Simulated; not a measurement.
An input for the program (LiH (Fm-3m)):

```yaml
crystal:
  lattice:
    - [0.0, 2.03675, 2.03675]
    - [2.03675, 0.0, 2.03675]
    - [2.03675, 2.03675, 0.0]
  atoms:
    - { symbol: Li, position: [0.0, 0.0, 0.0] }
    - { symbol: H, position: [0.5, 0.5, 0.5] }
kpoints:
  mp_grid: { grid: [14, 14, 14] }
hamiltonian:
  xc: pbe
scf:
  occupations: { method: fixed }
gw:
  n_empty_bands: 12
  ecut_chi: 110
  qp_bands: [v1, c1]
  qp_kpoints: []
  bse:
    transition_bands: [v2, c2]
    qp_source: scissors
    spin: singlet
    broadening: 0.05
    e_max: 7
    de: 0.05
    n_excitons: 8
    scissors: 1.825
```

The database entry behind the starting cell differs from later determinations by our own check (the deuteride, about 0.2 % short), so it need not match the best structure at ambient conditions.

```sh
dft run input.yaml --threads 3 --pin off --max-ram 92160MiB --backend cuda --events-out ev --progress --plain --runs-dir out --devices 1 --max-vram 13GiB  # rebuilt from the run's record
```

How long will it take on 1 × NVIDIA H100 80GB HBM3 (shared by 6 runs) with 3 threads of AMD EPYC 7R13 (Zen 3), shared host, and how much memory?

It took 42 s; on shared hardware allow 21 s to 85 s. Peak host memory was 1.1 GiB. The sizes that set the cost: 331 plane waves a state, 104 irreducible k points, 14 bands summed, 59 plane waves in the screening, 11058 rows in the electron-hole matrix and 6 SCF cycles.

The kernel grows as the square of the matrix size, and full diagonalisation as its cube.

[Paths, hosts, dates, memory and timing lines, banners, echoed tables and standing remarks are left out of the program output.]

[Logs are printed without paths, hosts, clocks, repeated set-up lines and the standing remarks that a program may print on its own settings, such as how far it seeks lower states.]

[Runs of the session that timed out or met a known fault of the program may be left out.]

[Cells called generated may have been cut or substituted from an entry of the Crystallography Open Database or the Materials Project.]

[Hosts, paths, dates, database ids (printed as entryN), source tags and the programs' standing remarks are cut or masked in the printed files.]
